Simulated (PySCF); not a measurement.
CH6O3Si2. Atoms are numbered in the order given.

```xyz
12

O      1.7705     0.5550    -1.2535
C      2.0581     0.0087    -0.2050
Si     0.7482    -1.0199     0.8116
Si    -1.2724    -0.0587     0.1041
O     -1.0388     0.2413    -1.5102
O     -1.4051     1.3109     1.0493
H      3.1142     0.0941     0.1715
H      1.1126    -0.9655     2.2569
H      0.9207    -2.4252     0.3305
H     -2.4981    -0.8939     0.2069
H     -0.1163     0.4867    -1.7184
H     -2.1554     1.8944     0.8781
```
Charge 0, spin multiplicity 1.

The structure is a stationary point at B3LYP-D3(BJ)/def2-SVP. This is a generated structure with no PubChem entry under its InChIKey; it may be hypothetical. One conformer was computed; it need not be the lowest.

Method: TDA-PBE0/def2-SVPD (PySCF).

Vertical excitations. Isolated molecule, no solvent.

```json
[
 {"state": "S1", "energy (eV)": "3.31", "λ (nm)": "374", "f": "0.002", "main pairs": "HOMO→LUMO 93 %"},
 {"state": "S2", "energy (eV)": "5.10", "λ (nm)": "243", "f": "0.018", "main pairs": "HOMO−1→LUMO 93 %"},
 {"state": "S3", "energy (eV)": "5.92", "λ (nm)": "209", "f": "0.068", "main pairs": "HOMO→LUMO+1 91 %"},
 {"state": "S4", "energy (eV)": "6.13", "λ (nm)": "202", "f": "0.011", "main pairs": "HOMO−2→LUMO 96 %"},
 {"state": "S5", "energy (eV)": "6.29", "λ (nm)": "197", "f": "0.006", "main pairs": "HOMO→LUMO+2 94 %"},
 {"state": "S6", "energy (eV)": "6.47", "λ (nm)": "192", "f": "0.000", "main pairs": "HOMO−3→LUMO 99 %"},
 {"state": "S7", "energy (eV)": "6.74", "λ (nm)": "184", "f": "0.008", "main pairs": "HOMO−1→LUMO+1 78 %, HOMO→LUMO+3 19 %"},
 {"state": "S8", "energy (eV)": "6.84", "λ (nm)": "181", "f": "0.006", "main pairs": "HOMO→LUMO+3 53 %, HOMO−4→LUMO 27 %, HOMO−1→LUMO+1 9 %"},
 {"state": "S9", "energy (eV)": "7.06", "λ (nm)": "176", "f": "0.030", "main pairs": "HOMO−4→LUMO 41 %, HOMO→LUMO+4 23 %, HOMO→LUMO+3 21 %, HOMO−1→LUMO+1 9 %"},
 {"state": "S10", "energy (eV)": "7.25", "λ (nm)": "171", "f": "0.102", "main pairs": "HOMO→LUMO+4 57 %, HOMO−4→LUMO 21 %"},
 {"state": "T1", "energy (eV)": "2.58", "λ (nm)": "480", "f": "0", "main pairs": "HOMO→LUMO 91 %"},
 {"state": "T2", "energy (eV)": "4.79", "λ (nm)": "259", "f": "0", "main pairs": "HOMO−1→LUMO 86 %"},
 {"state": "T3", "energy (eV)": "5.32", "λ (nm)": "233", "f": "0", "main pairs": "HOMO→LUMO+1 85 %"},
 {"state": "T4", "energy (eV)": "5.64", "λ (nm)": "220", "f": "0", "main pairs": "HOMO−8→LUMO 48 %, HOMO−4→LUMO 32 %"}
]
```
Triplets are in the Tamm–Dancoff approximation.
